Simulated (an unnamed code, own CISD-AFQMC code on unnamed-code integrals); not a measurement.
C2H2S, SMILES `C=C=S` (charge 0, multiplicity 1).

Cartesian coordinates (Å):
SMILES: S=C=C
```xyz
5

C     -0.6111     0.0059    -0.0090
C      0.6917    -0.0067     0.0101
S      2.2424    -0.0217     0.0329
H     -1.1524     0.9446    -0.0201
H     -1.1705    -0.9221    -0.0140
```
Charge 0, multiplicity 1.

Frozen-core correlation energies in cc-pVTZ at a geometry from PBE0-D3(BJ)/def2-TZVP, on an HF energy of -474.41886 Ha (<S^2> = 0.00). Wave-function levels are from the unnamed code, the walk from an own CISD-AFQMC code on the unnamed code integrals (time step 0.005/Ha, trial state from CCSD amplitudes, largest double 0.10).

```json
[
 {"level": "MP2", "correlation energy (mHa)": "-481.1"},
 {"level": "CCSD", "correlation energy (mHa)": "-503.4"},
 {"level": "CCSD(T)", "correlation energy (mHa)": "-531.8"}
]
```

### Question
What correlation energy does phaseless AFQMC give, and where does it lie among these levels?

### Answer
-533.2 ± 0.4 mHa (one standard error). AFQMC minus each level: MP2 -52.1 mHa, CCSD -29.8 mHa, CCSD(T) -1.5 mHa.
